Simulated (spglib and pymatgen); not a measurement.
# Ti3ZnN: one structure

```
Ti3ZnN
1.0
    1.53401    -5.32153     0.00000
    1.53401     5.32153     0.00000
    0.00000     0.00000     8.29981
Ti Zn N
6 2 2
Direct
  0.62564   0.37436   0.04235
  0.37436   0.62564   0.95765
  0.37436   0.62564   0.54235
  0.62564   0.37436   0.45765
  0.96092   0.03908   0.25000
  0.03908   0.96092   0.75000
  0.25435   0.74565   0.25000
  0.74565   0.25435   0.75000
  0.00000   0.00000   0.00000
  0.00000   0.00000   0.50000
```

Task: Give the reciprocal lattice vectors (with 2π) and the volume of the Brillouin zone.

Result: rows in 1/Å:
```
 2.0480  -0.5904   0.0000
 2.0480   0.5904   0.0000
 0.0000   0.0000   0.7570
```

Zone volume 1.831 Å⁻³.

Task: Reduce the Γ-centred 12×12×4 Monkhorst–Pack mesh by symmetry and time reversal: how many points are left?

Result: 129 of 576.

The structure is the DFT-relaxed one (GGA, GGA+U or r2SCAN) of Materials Project entry mp-1014257. By spglib and pymatgen, symprec 0.01 Å.
